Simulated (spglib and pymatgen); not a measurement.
# Rh3Se8 structure problem

A powder of Rh3Se8 is trigonal.

Simulated powder pattern, Cu Kα, λ = 1.54184 Å (kinematic, ideal powder, no thermal factors, no anomalous dispersion; the 18 strongest lines at most, above 1 %, up to 2θ = 90°):

| 2θ (°) | I/Imax (%) |
|---|---|
| 14.71 | 29 |
| 21.00 | 16 |
| 29.67 | 75 |
| 33.09 | 100 |
| 33.45 | 43 |
| 36.47 | 62 |
| 36.97 | 47 |
| 42.16 | 20 |
| 42.75 | 19 |
| 49.93 | 31 |
| 50.19 | 62 |
| 50.70 | 28 |
| 54.62 | 35 |
| 56.95 | 15 |
| 57.30 | 28 |
| 57.89 | 18 |
| 82.95 | 16 |
| 83.35 | 20 |

Problem. Assign Miller indices and find the cell.

Solution. Centring R, a = b = 8.573 Å, c = 10.295 Å, α = β = 90.00°, γ = 120.00°. Lines: 14.71° (1 0 -1 1), 21.00° (0 1 -1 2), 29.67° (2 0 -2 2), 33.09° (2 1 -3 1)+(3 -1 -2 1), 33.45° (2 -1 -1 3)+(1 1 -2 3), 36.47° (1 2 -3 2)+(3 -2 -1 2), 36.97° (1 0 -1 4), 42.16° (2 2 -4 0), 42.75° (0 2 -2 4), 49.93° (4 0 -4 1), 50.19° (2 2 -4 3)+(4 -2 -2 3), 50.70° (2 0 -2 5), 54.62° (5 -2 -3 1)+(3 2 -5 1), 56.95° (5 -3 -2 2)+(2 3 -5 2), 57.30° (4 -3 -1 4)+(1 3 -4 4), 57.89° (2 -1 -1 6)+(1 1 -2 6), 82.95° (6 0 -6 3)+(0 6 -6 3), 83.35° (4 2 -6 5)+(6 -2 -4 5). The structure behind the pattern has space group R-3, hexagonal axes (No. 148); the lines alone need not fix it.

Structure: Materials Project mp-1407, relaxed with DFT. Worked out with spglib and pymatgen to 0.01 Å.
